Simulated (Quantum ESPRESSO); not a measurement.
Cs2TlSbF6, space group Fm-3m (No. 225):

```
CELL_PARAMETERS angstrom
      0.00000     4.91838     4.91838
      4.91838     0.00000     4.91838
      4.91838     4.91838     0.00000
ATOMIC_POSITIONS crystal
  Cs 0.75000 0.75000 0.75000
  Cs 0.25000 0.25000 0.25000
  Tl 0.50000 0.50000 0.50000
  Sb 0.00000 0.00000 0.00000
  F  0.77529 0.22471 0.22471
  F  0.22471 0.77529 0.77529
  F  0.22471 0.77529 0.22471
  F  0.77529 0.22471 0.77529
  F  0.22471 0.22471 0.77529
  F  0.77529 0.77529 0.22471
```
The geometry is a computed Materials Project entry, not a measured one. It is Cs2TlSbF6 in Fm-3m; whether this form has been observed was not checked. Stability against distortions was not tested.

```tsv
site	Wyckoff letter	site symmetry
Cs	c	-43m
Tl	b	m-3m
Sb	a	m-3m
F	e	4mm
```

Cores are frozen. Against all-electron runs on small test molecules, this scheme's |Vzz| missed by −6 to +4 % (−29 % in KF) on F.

### Question
Where does symmetry force the field gradient to vanish or to be axial, and what does the PAW reconstruction of the field gradient on a scalar-relativistic PBE ground state (a modified build of Quantum ESPRESSO, JTH datasets) give?

### Answer
```
site                                by symmetry  Vzz (a.u.)   η_Q
----  -----------------------------------------  ----------  ----
Cs                        vanishes (cubic site)           0     –
Tl                        vanishes (cubic site)           0     –
Sb                        vanishes (cubic site)           0     –
F     axial, η = 0 (an axis of order 3 or more)       0.622  0.00
```
